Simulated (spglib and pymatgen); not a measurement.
Simulated powder pattern, Co Kα, λ = 1.79026 Å (kinematic, ideal powder, no thermal factors, no anomalous dispersion; the 14 strongest lines at most, above 1 %, up to 2θ = 90°):

```csv
2θ (°),I/Imax (%)
20.65,22
27.03,100
27.06,50
29.16,9.6
29.22,15
31.53,36
33.24,52
38.72,19
42.02,33
43.43,21
43.52,15
44.20,12
44.66,11
57.24,9.5
```

### Question
To which candidate does the pattern belong?
A. CsHSO4, P2₁/m (No. 11), a = 5.6033 Å, b = 5.9465 Å, c = 7.2972 Å, α = γ = 90.00°, β = 100.16°
B. CsPH2O4, P2₁/m (No. 11), a = 4.9490 Å, b = 6.5894 Å, c = 8.0390 Å, α = γ = 90.00°, β = 107.82°
C. KPH2O4, Fdd2 (No. 43), a = 10.4796 Å, b = 10.5057 Å, c = 6.8830 Å, α = β = γ = 90.00°
D. Cs2CaP2O7, Cm (No. 8), a = 10.4044 Å, b = 6.0125 Å, c = 7.4963 Å, α = γ = 90.00°, β = 117.61°

### Answer
B, CsPH2O4, P2₁/m (No. 11), a = 4.9490 Å, b = 6.5894 Å, c = 8.0390 Å, α = γ = 90.00°, β = 107.82°

Other candidates: CsHSO4, DFT-relaxed, Materials Project mp-557752; KPH2O4, DFT-relaxed, Materials Project mp-23959; Cs2CaP2O7, DFT-relaxed, Materials Project mp-1226202.

Coordinates from mp-1188838 of the Materials Project (computed, not measured). Worked out with spglib and pymatgen to 0.01 Å.
